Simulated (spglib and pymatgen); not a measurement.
```cif
data_F80Gd24Rb8
_chemical_formula_sum 'Rb8 Gd24 F80'
_space_group_name_H-M_alt 'Fm-3m'
_space_group_IT_number 225
_space_group_name_Hall '-F 4 2 3'
_cell_length_a 11.78149
_cell_length_b 11.78149
_cell_length_c 11.78149
_cell_angle_alpha 90.000
_cell_angle_beta 90.000
_cell_angle_gamma 90.000
loop_
_atom_site_label
_atom_site_type_symbol
_atom_site_symmetry_multiplicity
_atom_site_Wyckoff_symbol
_atom_site_fract_x
_atom_site_fract_y
_atom_site_fract_z
_atom_site_occupancy
Rb1 Rb 8 c 0.25000 0.25000 0.25000 1
Gd1 Gd 24 e 0.00000 0.00000 0.23970 1
F1 F 48 i 0.16598 0.16598 0.50000 1
F2 F 32 f 0.11106 0.11106 0.11106 1
```

### Question
Compute the powder pattern for Cu Kα radiation (λ = 1.54184 Å).

### Answer
Simulated powder pattern, Cu Kα, λ = 1.54184 Å (kinematic, ideal powder, no thermal factors, no anomalous dispersion; the 30 strongest lines at most, above 1 %, up to 2θ = 90°):

| 2θ (°) | d (Å) | I/Imax (%) | hkl |
|---|---|---|---|
| 13.02 | 6.802 | 2.4 | (111) |
| 15.04 | 5.891 | 7.1 | (200) |
| 21.33 | 4.165 | 8.0 | (220) |
| 26.20 | 3.401 | 100 | (222) |
| 30.35 | 2.945 | 43 | (400) |
| 39.75 | 2.267 | 5.8 | (333) |
| 43.45 | 2.083 | 49 | (440) |
| 45.55 | 1.991 | 3.5 | (531) |
| 46.23 | 1.964 | 3.9 | (442)+(600) |
| 51.45 | 1.776 | 57 | (622) |
| 53.92 | 1.701 | 13 | (444) |
| 55.72 | 1.650 | 3.0 | (551)+(711) |
| 56.31 | 1.634 | 1.6 | (640) |
| 58.64 | 1.574 | 1.6 | (642) |
| 60.35 | 1.534 | 1.4 | (731)+(553) |
| 63.13 | 1.473 | 8.1 | (800) |
| 64.77 | 1.439 | 1.4 | (733) |
| 69.56 | 1.351 | 20 | (662) |
| 71.64 | 1.317 | 14 | (840) |
| 73.19 | 1.293 | 1.7 | (911)+(753) |
| 79.75 | 1.202 | 17 | (844) |
| 81.24 | 1.184 | 1.1 | (771)+(933) |
| 83.72 | 1.155 | 1.0 | (862)+(10 2 0) |
| 85.20 | 1.139 | 2.3 | (951)+(773) |
| 85.69 | 1.134 | 13 | (10 2 2)+(666) |
| 89.13 | 1.099 | 1.3 | (953) |

Coordinates from mp-1209289 of the Materials Project (computed, not measured). By spglib and pymatgen, symprec 0.01 Å.
